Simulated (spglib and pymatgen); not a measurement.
**LuAu$_{4}$: one structure**

An unreduced description of a crystal follows.

```
CELL_PARAMETERS angstrom
      0.00000     6.68604    -4.13265
     -3.34302     3.34302    -2.06632
     -6.68604     6.68604     0.00000
ATOMIC_POSITIONS crystal
  Au 0.63769 0.87376 0.22470
  Au 0.23739 0.67436 0.62572
  Au 0.43535 0.27844 0.42338
  Au 0.03505 0.07904 0.82440
  Lu 0.83637 0.47640 0.02455
```

Problem. Reduce this cell to its standard setting and name the space group.

Solution. Tetragonal, point group 4/m, Pearson symbol tI10; the primitive cell holds 5 atoms. Sites, in one of the equivalent choices of origin:

Space group I4/m (No. 87); a = b = 6.686 Å, c = 4.133 Å, α = β = γ = 90.00°

```json
[
 {"atom": "Lu", "site": "2a", "symmetry": "4/m..", "x": "0.0000", "y": "0.0000", "z": "0.0000"},
 {"atom": "Au", "site": "8h", "symmetry": "m..", "x": "0.3988", "y": "0.2001", "z": "0.0000"}
]
```

The structure is the DFT-relaxed one (GGA, GGA+U or r2SCAN) of Materials Project entry mp-1068773. Worked out with spglib and pymatgen to 0.01 Å.
